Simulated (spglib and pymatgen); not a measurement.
Simulated powder pattern, Cu Kα, λ = 1.54184 Å (kinematic, ideal powder, no thermal factors, no anomalous dispersion; the 14 strongest lines at most, above 1 %, up to 2θ = 90°):

```csv
2θ (°),I/Imax (%)
21.96,100
26.87,34
29.48,27
29.82,26
29.87,34
32.62,22
33.42,17
34.08,11
34.33,11
39.63,17
39.79,16
39.88,9.0
45.25,12
47.79,9.1
```

Question: Pick the candidate that matches the pattern.
A) K2CoP4H8O16, P-1 (No. 2), a = 6.8006 Å, b = 7.3125 Å, c = 7.4696 Å, α = 80.11°, β = 72.53°, γ = 83.34°
B) KPH3O4F, P2₁/c (No. 14), a = 6.1161 Å, b = 11.9832 Å, c = 6.9630 Å, α = γ = 90.00°, β = 115.90°
C) Fe2PHO3F2, Pnma (No. 62), a = 7.4545 Å, b = 10.1606 Å, c = 5.6149 Å, α = β = γ = 90.00°
D) KPH3O3F, P2₁/c (No. 14), a = 6.5370 Å, b = 10.9456 Å, c = 7.9277 Å, α = γ = 90.00°, β = 124.66°

Answer: B, KPH3O4F, P2₁/c (No. 14), a = 6.1161 Å, b = 11.9832 Å, c = 6.9630 Å, α = γ = 90.00°, β = 115.90°

Other candidates: K2CoP4H8O16, DFT-relaxed, Materials Project mp-1195899; KPH3O3F, DFT-relaxed, Materials Project mp-706608; Fe2PHO3F2, DFT-relaxed, Materials Project mp-1202411.

Structure: Materials Project mp-761185, relaxed with DFT. By spglib and pymatgen, symprec 0.01 Å.
